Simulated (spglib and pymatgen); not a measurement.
## MgInCu4: one structure

```cif
data_Cu16In4Mg4
_chemical_formula_sum 'Mg4 In4 Cu16'
_space_group_name_H-M_alt 'F-43m'
_space_group_IT_number 216
_space_group_name_Hall 'F -4 2 3'
_cell_length_a 6.97669
_cell_length_b 6.97669
_cell_length_c 6.97669
_cell_angle_alpha 90.000
_cell_angle_beta 90.000
_cell_angle_gamma 90.000
loop_
_atom_site_label
_atom_site_type_symbol
_atom_site_symmetry_multiplicity
_atom_site_Wyckoff_symbol
_atom_site_fract_x
_atom_site_fract_y
_atom_site_fract_z
_atom_site_occupancy
Mg1 Mg 4 a 0.00000 0.00000 0.00000 1
In1 In 4 c 0.25000 0.25000 0.25000 1
Cu1 Cu 16 e 0.62523 0.62523 0.62523 1
```

Problem. Which lines does a powder of this crystal give with Cu Kα radiation (λ = 1.54184 Å)?

Solution. Simulated powder pattern, Cu Kα, λ = 1.54184 Å (kinematic, ideal powder, no thermal factors, no anomalous dispersion; the 30 strongest lines at most, above 1 %, up to 2θ = 90°):

```tsv
2θ (°)	d (Å)	I/Imax (%)	hkl
22.07	4.028	17	(111)
25.54	3.488	14	(200)
36.42	2.467	27	(220)
43.00	2.104	100	(311)
45.01	2.014	40	(222)
52.46	1.744	3.9	(400)
57.59	1.601	3.7	(331)
59.23	1.560	5.0	(420)
65.55	1.424	9.0	(422)
70.08	1.343	29	(511)+(333)
77.38	1.233	22	(440)
81.65	1.179	2.5	(531)
83.06	1.163	2.5	(442)+(600)
88.67	1.103	3.9	(620)
```

Coordinates from mp-30587 of the Materials Project (computed, not measured). Analysis: spglib and pymatgen, 0.01 Å.
